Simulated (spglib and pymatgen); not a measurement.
The cell below is in an arbitrary setting: basis, origin, orientation and order of atoms are not standard.

```cif
data_Cl12O2Yb8
_chemical_formula_sum 'Cl12 O2 Yb8'
_space_group_name_H-M_alt 'P 1'
_space_group_IT_number 1
_cell_length_a 6.78149
_cell_length_b 11.25701
_cell_length_c 11.25701
_cell_angle_alpha 47.042
_cell_angle_beta 127.044
_cell_angle_gamma 127.044
loop_
_space_group_symop_operation_xyz
  'x, y, z'
loop_
_atom_site_label
_atom_site_type_symbol
_atom_site_fract_x
_atom_site_fract_y
_atom_site_fract_z
_atom_site_occupancy
Cl1 Cl 0.13306 0.53603 0.12235 1
Cl2 Cl 0.14532 0.93291 0.91304 1
Cl3 Cl 0.19940 0.20995 0.19008 1
Cl4 Cl 0.13306 0.14221 0.51617 1
Cl5 Cl 0.56228 0.00064 0.58696 1
Cl6 Cl 0.56088 0.34847 0.91304 1
Cl7 Cl 0.16846 0.60682 0.58696 1
Cl8 Cl 0.56228 0.60682 0.98078 1
Cl9 Cl 0.78384 0.20995 0.77452 1
Cl10 Cl 0.56088 0.93291 0.32860 1
Cl11 Cl 0.78384 0.79439 0.19008 1
Cl12 Cl 0.52689 0.53603 0.51617 1
O1 O 0.86989 0.40476 0.38490 1
O2 O 0.03656 0.73809 0.71823 1
Yb1 Yb 0.10915 0.67374 0.25041 1
Yb2 Yb 0.71324 0.73809 0.71823 1
Yb3 Yb 0.70568 0.27027 0.25041 1
Yb4 Yb 0.00684 0.46911 0.85272 1
Yb5 Yb 0.41031 0.87258 0.85272 1
Yb6 Yb 0.54657 0.40476 0.38490 1
Yb7 Yb 0.00684 0.87258 0.44925 1
Yb8 Yb 0.10915 0.27027 0.65388 1
```

Problem. Find the space group, the conventional cell and the occupied Wyckoff positions.

Solution. Hexagonal, point group 6mm, Pearson symbol hP22; the primitive cell holds 22 atoms. Sites, in one of the equivalent choices of origin:

Space group P6₃mc (No. 186); a = b = 8.985 Å, c = 6.781 Å, α = β = 90.00°, γ = 120.00°

```json
[
 {"atom": "Yb", "site": "2b", "symmetry": "3m.", "x": "0.3333", "y": "0.6667", "z": "0.4300"},
 {"atom": "Yb", "site": "6c", "symmetry": ".m.", "x": "0.1988", "y": "0.3977", "z": "0.0019"},
 {"atom": "Cl", "site": "6c", "symmetry": ".m.", "x": "0.5354", "y": "0.0708", "z": "0.2122"},
 {"atom": "Cl", "site": "6c", "symmetry": ".m.", "x": "0.1385", "y": "0.2770", "z": "0.3875"},
 {"atom": "O", "site": "2b", "symmetry": "3m.", "x": "0.3333", "y": "0.6667", "z": "0.1067"}
]
```

Structure: Materials Project mp-554831, relaxed with DFT. Worked out with spglib and pymatgen to 0.01 Å.
